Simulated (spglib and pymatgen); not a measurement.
TaNi$_{2}$TeSe in Pnma

Space group Pnma (No. 62); a = 6.4952 Å, b = 3.5145 Å, c = 16.5531 Å, α = β = γ = 90.00°

| atom | site | symmetry | x | y | z |
|---|---|---|---|---|---|
| Ta | 4c | .m. | 0.4082 | 0.2500 | 0.2213 |
| Ni | 4c | .m. | 0.1033 | 0.7500 | 0.1804 |
| Ni | 4c | .m. | 0.2144 | 0.7500 | 0.3207 |
| Te | 4c | .m. | 0.4097 | 0.2500 | 0.4029 |
| Se | 4c | .m. | 0.0911 | 0.2500 | 0.5999 |

Q: How many optical modes are there at Γ, of which symmetry, and which show in IR and Raman spectra?

A: Point group mmm, 20 atoms in the primitive cell, 60 modes. Γ = 10Ag + 5B1g + 10B2g + 5B3g + 5Au + 10B1u + 5B2u + 10B3u. Acoustic: B1u + B2u + B3u. IR active: 9B1u + 4B2u + 9B3u. Raman active: 10Ag + 5B1g + 10B2g + 5B3g. Silent: 5Au. (Labels as in phonopy's character tables, standard setting.)

Coordinates from mp-622009 of the Materials Project (computed, not measured). Worked out with spglib and pymatgen to 0.01 Å.
